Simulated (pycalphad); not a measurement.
Computed with pycalphad from the COST 507 light-alloy database (1999), at 1 atm. The data set is of 1999 and partly superseded.

**Question.** How does the equilibrium phase assembly of Al-33.8Sn (at.%) change on cooling from 1600 K to 360 K?

**Answer.** 
| T (K) | phases above | phases below |
|---|---|---|
| 861.1 | LIQUID | FCC_A1 + LIQUID |
| 502.0 | FCC_A1 + LIQUID | BCT_A5 + FCC_A1 |
Changes were sought between steps of 40 K, so a narrower field can be missed.

FCC_A1 is fcc; BCT_A5 is bct (Sn).
